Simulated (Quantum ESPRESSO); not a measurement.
Output of a Quantum ESPRESSO run (abridged):

```
     G-vector sticks info
     --------------------
     sticks:   dense  smooth     PW     G-vecs:    dense   smooth      PW
     Sum         931     745    211                75823    54337    8333

     bravais-lattice index     =            4
     lattice parameter (alat)  =       8.2452  a.u.
     unit-cell volume          =    1589.1727 (a.u.)^3
     number of atoms/cell      =            8
     number of atomic types    =            2
     number of electrons       =        72.00
     number of Kohn-Sham states=           43
     kinetic-energy cutoff     =      40.0000  Ry
     charge density cutoff     =     200.0000  Ry
     scf convergence threshold =      1.0E-09
     mixing beta               =       0.7000
     number of iterations used =            8  plain     mixing
     Exchange-correlation= SLA  PW   PBE  PBE
                           (   1   4   3   4   0   0   0)

     crystal axes: (cart. coord. in units of alat)
               a(1) = (   1.000000   0.000000   0.000000 )
               a(2) = (  -0.500000   0.866025   0.000000 )
               a(3) = (   0.000000   0.000000   3.273744 )

     reciprocal axes: (cart. coord. in units 2 pi/alat)
               b(1) = (  1.000000  0.577350 -0.000000 )
               b(2) = (  0.000000  1.154701  0.000000 )
               b(3) = (  0.000000 -0.000000  0.305461 )

     ./cd_pbe_v1.uspp.F.UPF
     Pseudo is Ultrasoft + core correction, Zval = 12.0
     Using radial grid of  889 points,  6 beta functions with:
     Q(r) pseudized with  6 coefficients,  rinner =    1.000   1.000   1.000
                                                       1.000   1.000

     ./se_pbe_v1.uspp.F.UPF
     Pseudo is Ultrasoft + core correction, Zval =  6.0
     Using radial grid of  877 points,  6 beta functions with:
     Q(r) pseudized with  8 coefficients,  rinner =    1.300   1.300   1.300
                                                       1.300   1.300

     atomic species   valence    mass     pseudopotential
     Cd               12.00   112.41400     Cd( 1.00)
     Se                6.00    78.97100     Se( 1.00)

     12 Sym. Ops. (no inversion) found ( 6 have fractional translation)

   Cartesian axes

     site n.     atom                  positions (alat units)
         1        Cd     tau(   1) = (   0.0000000   0.0000000   0.0000000  )
         2        Cd     tau(   2) = (   0.0000000   0.0000000   1.6368718  )
         3        Cd     tau(   3) = (   0.5000000   0.2886751   2.4558970  )
         4        Cd     tau(   4) = (  -0.0000000   0.5773503   0.8190252  )
         5        Se     tau(   5) = (   0.0000000   0.0000000   2.6588036  )
         6        Se     tau(   6) = (   0.0000000   0.0000000   1.0219318  )
         7        Se     tau(   7) = (   0.5000000   0.2886751   1.8440671  )
         8        Se     tau(   8) = (  -0.0000000   0.5773503   0.2071952  )

     number of k points=     4  Gaussian smearing, width (Ry)=  0.0100
                       cart. coord. in units 2pi/alat
        k(    1) = (   0.0000000   0.0000000   0.0000000), wk =   0.1250000
        k(    2) = (   0.0000000   0.2886751   0.0000000), wk =   0.7500000
        k(    3) = (   0.0000000  -0.5773503   0.0000000), wk =   0.3750000
        k(    4) = (   0.2500000   0.4330127   0.0000000), wk =   0.7500000

     Dense  grid:    75823 G-vectors     FFT dimensions: (  40,  40, 128)

     Smooth grid:    54337 G-vectors     FFT dimensions: (  36,  36, 120)

     Initial potential from superposition of free atoms

     starting charge      69.9996, renormalised to      72.0000

     negative rho (up, down):  8.823E-02 0.000E+00

     Self-consistent Calculation

     iteration #  1     ecut=    40.00 Ry     beta= 0.70
     Davidson diagonalization with overlap
     ethr =  1.00E-02,  avg # of iterations =  2.2

     Threshold (ethr) on eigenvalues was too large:
     Diagonalizing with lowered threshold

     Davidson diagonalization with overlap
     ethr =  5.08E-04,  avg # of iterations =  2.0

     negative rho (up, down):  8.501E-02 0.000E+00

     total energy              =    -633.49907247 Ry
     estimated scf accuracy    <       0.37126447 Ry

     iteration #  2     ecut=    40.00 Ry     beta= 0.70
     Davidson diagonalization with overlap
     ethr =  5.16E-04,  avg # of iterations =  2.0

     negative rho (up, down):  8.729E-02 0.000E+00

     total energy              =    -633.62469791 Ry
     estimated scf accuracy    <       0.18772364 Ry

     iteration #  3     ecut=    40.00 Ry     beta= 0.70
     Davidson diagonalization with overlap
     ethr =  2.61E-04,  avg # of iterations =  2.0

     negative rho (up, down):  8.800E-02 0.000E+00

     total energy              =    -633.66093891 Ry
     estimated scf accuracy    <       0.00213103 Ry

   [... 6 blocks of this kind left out ...]

     iteration # 10     ecut=    40.00 Ry     beta= 0.70
     Davidson diagonalization with overlap
     ethr =  5.32E-10,  avg # of iterations =  2.0

     negative rho (up, down):  8.807E-02 0.000E+00

     total energy              =    -633.66188476 Ry
     estimated scf accuracy    <       0.00000008 Ry

     iteration # 11     ecut=    40.00 Ry     beta= 0.70
     Davidson diagonalization with overlap
     ethr =  1.13E-10,  avg # of iterations =  3.8

     negative rho (up, down):  8.807E-02 0.000E+00

     End of self-consistent calculation

          k = 0.0000 0.0000 0.0000 (  6805 PWs)   bands (ev):

    -7.5675  -7.4074  -7.3872  -7.2262  -2.9919  -2.9878  -2.9878  -2.9624
    -2.9624  -2.9368  -2.9368  -2.9156  -2.9156  -2.8063  -2.7993  -2.6783
    -2.6783  -2.6753  -2.6753  -2.6504  -2.6504  -2.6411  -2.6411  -2.4034
     0.6397   2.2189   2.2289   4.1046   4.1046   4.4241   4.4241   4.4476
     4.4476   4.7728   4.8080   4.8080   5.3056   6.9529   7.0322   7.0987
    10.4999  10.6692  10.7086

          k = 0.0000 0.2887 0.0000 (  6784 PWs)   bands (ev):

    -7.4126  -7.2938  -7.2758  -7.1602  -2.9488  -2.9400  -2.9033  -2.9001
    -2.8865  -2.8775  -2.8656  -2.8426  -2.8399  -2.7596  -2.7458  -2.6877
    -2.6794  -2.6701  -2.6619  -2.6475  -2.6287  -2.6098  -2.5903  -2.3122
     0.9133   1.7063   1.7545   2.5606   2.6441   3.4115   3.5426   3.5588
     3.9515   3.9779   4.3750   4.4498   7.1330   7.9817   8.2488   8.3369
     9.3732   9.5910  10.2835

   [... 2 blocks of this kind left out ...]

     the Fermi energy is     5.0707 ev

!    total energy              =    -633.66188479 Ry
     estimated scf accuracy    <          1.8E-10 Ry
     smearing contrib. (-TS)   =      -0.00003764 Ry
     internal energy E=F+TS    =    -633.66184715 Ry

     The total energy is F=E-TS. E is the sum of the following terms:
     one-electron contribution =    -173.28339327 Ry
     hartree contribution      =     138.28261560 Ry
     xc contribution           =    -276.39375127 Ry
     ewald contribution        =    -322.26731822 Ry

     convergence has been achieved in  11 iterations

     negative rho (up, down):  8.807E-02 0.000E+00

     Forces acting on atoms (cartesian axes, Ry/au):

     atom    1 type  1   force =    -0.00000000   -0.00000000   -0.00079656
     atom    2 type  1   force =     0.00000000    0.00000000   -0.00079656
     atom    3 type  1   force =     0.00000000    0.00000000   -0.00018290
     atom    4 type  1   force =     0.00000000   -0.00000000   -0.00018290
     atom    5 type  2   force =     0.00000000    0.00000000    0.00357577
     atom    6 type  2   force =     0.00000000    0.00000000    0.00357577
     atom    7 type  2   force =     0.00000000    0.00000000   -0.00259631
     atom    8 type  2   force =    -0.00000000   -0.00000000   -0.00259631

     Total force =     0.006355     Total SCF correction =     0.000052

     negative rho (up, down):  8.807E-02 0.000E+00
          total   stress  (Ry/bohr**3)                   (kbar)     P=        5.50
   0.00004508   0.00000000  -0.00000000            6.63        0.00       -0.00
   0.00000000   0.00004508  -0.00000000            0.00        6.63       -0.00
  -0.00000000  -0.00000000   0.00002193           -0.00       -0.00        3.23

   JOB DONE.
```

Problem. Reconstruct the input of this run.

Solution. Other spellings and defaults could give the same log, and not every line can be read from it. The input that was run (DFT, PBE, plane waves, GBRV 1.5 ultrasoft (PBE) pseudopotentials):

```fortran
&control
  calculation = 'scf',
  prefix = 'scf',
  outdir = './work',
  pseudo_dir = './',
  tprnfor = .true.,
  tstress = .true.,
/
&system
  ibrav = 4,
  A = 4.36314584,
  C = 14.28382100,
  nat = 8,
  ntyp = 2,
  ecutwfc = 40,
  ecutrho = 200,
  occupations = 'smearing',
  smearing = 'gaussian',
  degauss = 0.0099958,
/
&electrons
  conv_thr = 1.0d-9,
/
ATOMIC_SPECIES
Cd   112.4140  cd_pbe_v1.uspp.F.UPF
Se    78.9710  se_pbe_v1.uspp.F.UPF
ATOMIC_POSITIONS crystal
Cd    0.00000000    0.00000000    0.00000000
Cd    0.00000000    0.00000000    0.50000000
Cd    0.66666667    0.33333333    0.75018000
Cd    0.33333333    0.66666667    0.25018000
Se    0.00000000    0.00000000    0.81216000
Se    0.00000000    0.00000000    0.31216000
Se    0.66666667    0.33333333    0.56329000
Se    0.33333333    0.66666667    0.06329000
K_POINTS automatic
4 4 1  0 0 0
```

The starting cell was generated: these elements placed on a structure prototype, without a prior relaxation; it need not be a known phase or ordering of this composition.
